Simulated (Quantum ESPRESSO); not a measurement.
Rb2LiBiF6, space group I4/mmm (No. 139):

```
BiLiRb2F6
1.0
    0.00000     4.38235     4.51515
    4.38235     0.00000     4.51515
    4.38235     4.38235     0.00000
Rb Li Bi F
2 1 1 6
Direct
  0.25000   0.25000   0.25000
  0.75000   0.75000   0.75000
  0.50000   0.50000   0.50000
  0.00000   0.00000   0.00000
  0.25273   0.25273   0.74727
  0.74727   0.74727   0.25273
  0.74020   0.25980   0.25980
  0.25980   0.74020   0.74020
  0.25980   0.74020   0.25980
  0.74020   0.25980   0.74020
```
The cell was made here from a computed Materials Project entry: strained by +2 % along the cube axis and by -1 % across it, atoms relaxed (PBE without dispersion, pw.x of a modified build of Quantum ESPRESSO, symmetry kept). The parent is Rb2LiBiF6 in Fm-3m; whether this form has been observed was not checked. Stability against distortions was not tested.

| site | Wyckoff letter | site symmetry |
|---|---|---|
| Rb | d | -4m2 |
| Li | b | 4/mmm |
| Bi | a | 4/mmm |
| F1 | e | 4mm |
| F2 | h | m2m |

Cores are frozen. Against all-electron runs on small test molecules, this scheme's |Vzz| missed by −6 to +4 % (−29 % in KF) on F. Bi had no test against all-electron runs. Spin–orbit coupling is left out, a limit on Bi.

Q: Where does symmetry force the field gradient to vanish or to be axial, and what does a PBE PAW density (pw.x of Quantum ESPRESSO, JTH datasets) with the all-electron reconstruction of Petrilli and co-workers give?

A: 
```
site                                by symmetry  Vzz (a.u.)   η_Q
----  -----------------------------------------  ----------  ----
Rb    axial, η = 0 (an axis of order 3 or more)  under 0.02     –
Li    axial, η = 0 (an axis of order 3 or more)  under 0.02     –
Bi    axial, η = 0 (an axis of order 3 or more)      -0.039  0.00
F1    axial, η = 0 (an axis of order 3 or more)       0.552  0.00
F2                                    η is free       0.569  0.06
```
